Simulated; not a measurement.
Input and output of a self-consistent single point for Li3SbTe4 (P-43m, 8 atoms in the cell) (unnamed code).

Method of the run: revPBE, default PAW files made with PBE (plane waves; the unnamed code).

```
Li3SbTe4
1.0
    6.63827     0.00000     0.00000
    0.00000     6.63827     0.00000
    0.00000     0.00000     6.63827
Sb Li Te
1 3 4
Direct
  0.00000   0.00000   0.00000
  0.50000   0.00000   0.00000
  0.00000   0.00000   0.50000
  0.00000   0.50000   0.00000
  0.23720   0.23720   0.23720
  0.23720   0.76280   0.76280
  0.76280   0.23720   0.76280
  0.76280   0.76280   0.23720
```

Reference input (self-consistent single point, DFT, revPBE, plane waves, default PAW files made with PBE): basis.ecutwfc = 420 eV; kpoints.mp_grid.grid = 5 5 5; hamiltonian.xc = revpbe; hamiltonian.pseudopotentials = {kind: paw} (the program's default PAW files); scf.occupations.method = cold; scf.occupations.width = 0.136 eV. This run's input differs from it in these lines:

Input for the unnamed code:
```diff
@@ -16,3 +16,3 @@
 basis:
-  ecutwfc: 420.0
+  ecutwfc: 295.0
 kpoints:
```

Log, with long lists cut:

```
SCF iter   1: F=—  HF=-35055.180593 eV  |F-HF|=—  |Δ(HF+E_count)|=         —  Δρ=2.26e-3  dr2=2.65e-2  ethr=1.77e-3  ⟨swp⟩=10.6  Hψ=2548  notcnv=0
all-band conjugate gradients solve this SCF's bands
preconditioner: auto → Resta (q_TF=auto, 2.233 Å⁻¹)
SCF iter   2: F=—  HF=-35055.179942 eV  |F-HF|=—  |Δ(HF+E_count)|=   6.50e-4  S|Δr|=   1.17e-5  Δρ=1.04e-3  dr2=6.55e-3  ethr=3.01e-5  ⟨swp⟩=2.2  Hψ=817  notcnv=0
   [... lines left out ...]
SCF iter   7: F=-35055.181967 eV  HF=-35055.181966 eV  |F-HF|=2.18e-7  |Δ(HF+E_count)|=   2.86e-6  S|Δr|=   4.45e-8  Δρ=4.32e-6  dr2=8.07e-8  ethr=1.14e-10  ⟨swp⟩=11.3  Hψ=2440  notcnv=0
Mixer restart at iter 7: flushing history
SCF iter   8: F=—  HF=-35055.181971 eV  |F-HF|=—  |Δ(HF+E_count)|=         —  Δρ=1.18e-6  dr2=6.69e-9  ethr=9.17e-11  ⟨swp⟩=2.4  Hψ=900  notcnv=0
SCF iter   9: F=-35055.181971 eV  HF=-35055.181971 eV  |F-HF|=3.97e-9  |Δ(HF+E_count)|=   2.27e-8  S|Δr|=  5.49e-10  Δρ=5.80e-7  dr2=2.62e-9  ethr=7.60e-12  ⟨swp⟩=5.0  Hψ=1647  notcnv=0
SCF 1 converged in 9 iterations: F = -35055.181971 eV  dr2 = 2.62e-9
Stability not checked (fill_not_monotonic)
Free energy (F): -35055.181971 eV
F+E_penalty+E_count: -35055.181972 eV  (lagrangian_ev)
Internal energy: -35055.181971 eV  (E = F + TS)
E sigma→0 (E₀):  -35055.181971 eV
Fermi energy:    3.610611 eV
Smearing:        width narrowed from 0.1360 eV (input) to 0.1210 eV after iteration 7, whose occupations did not sum to the number of electrons (Fermi level in …
--- Forces (eV/Å), atoms counted from 1 ---
  atom   1  Sb    -0.00000000    -0.00000000     0.00000000
   [... lines left out ...]
  atom   8  Te    -0.09088561    -0.09088561     0.09088561
--- Stress (GPa, compression-positive) ---
        1.488306      -0.000000       0.000000
       -0.000000       1.488306      -0.000000
        0.000000      -0.000000       1.488306
  P = ⅓ Tr σ = 1.4883 GPa (14.883 kbar)
  The stress holds the Pulay correction. Without it, at fixed plane waves, as pw.x and ABINIT print it: P = -1.4803 GPa
```

The run converged in 9 iterations. Against the reference run the free energy goes up by 62.5 meV/atom, the pressure hardly changes (1.47 to 1.49 GPa), the largest force goes from 0.143 to 0.157 eV/Å and the gap on the mesh hardly changes (0.938 to 0.937 eV).

The starting cell was generated: these elements placed on a structure prototype, without a prior relaxation; it need not be a known phase or ordering of this composition. Its lattice was rescaled by a random factor within 2.5 % of one. Spin-orbit coupling is off. The unnamed code's pressure includes its estimate of the finite-basis (Pulay) stress. Without the estimate this run gives -1.48 GPa. The cutoff lies below the one recommended for these files.
